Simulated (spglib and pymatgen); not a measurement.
## KZn13: a form to analyse

Space group Fm-3c (No. 226); a = b = c = 12.167 Å, α = β = γ = 90.00°

```
atom  site  symmetry       x       y       z
----  ----  --------  ------  ------  ------
K       8a       432  0.2500  0.2500  0.2500
Zn     96i       m..  0.0000  0.1187  0.1802
Zn      8b      m-3.  0.0000  0.0000  0.0000
```

Compute the powder pattern for Cu Kα radiation (λ = 1.54184 Å).

Simulated powder pattern, Cu Kα, λ = 1.54184 Å (kinematic, ideal powder, no thermal factors, no anomalous dispersion; the 30 strongest lines at most, above 1 %, up to 2θ = 90°):

| 2θ (°) | I/Imax (%) | hkl |
|---|---|---|
| 14.56 | 33 | (200) |
| 20.65 | 4.5 | (220) |
| 29.36 | 1.1 | (400) |
| 32.92 | 13 | (420) |
| 36.17 | 44 | (422) |
| 42.01 | 5.7 | (440) |
| 44.03 | 100 | (531) |
| 44.69 | 42 | (442)+(600) |
| 47.25 | 6.3 | (620) |
| 49.71 | 1.5 | (622) |
| 52.08 | 4.7 | (444) |
| 54.38 | 4.4 | (640) |
| 56.61 | 3.8 | (642) |
| 60.91 | 4.8 | (800) |
| 63.00 | 4.5 | (644)+(820) |
| 65.05 | 3.6 | (660)+(822) |
| 66.56 | 2.8 | (751) |
| 70.52 | 14 | (753) |
| 71.00 | 2.6 | (842) |
| 72.94 | 2.3 | (664) |
| 74.38 | 8.4 | (931) |
| 76.75 | 8.1 | (844) |
| 78.64 | 7.9 | (860)+(10 0 0) |
| 80.51 | 4.3 | (862)+(10 2 0) |
| 81.90 | 5.9 | (951) |
| 85.61 | 14 | (953) |
| 86.07 | 2.9 | (864)+(10 4 0) |

Structure: Materials Project mp-784, relaxed with DFT. (spglib and pymatgen; tolerance 0.01 Å.)
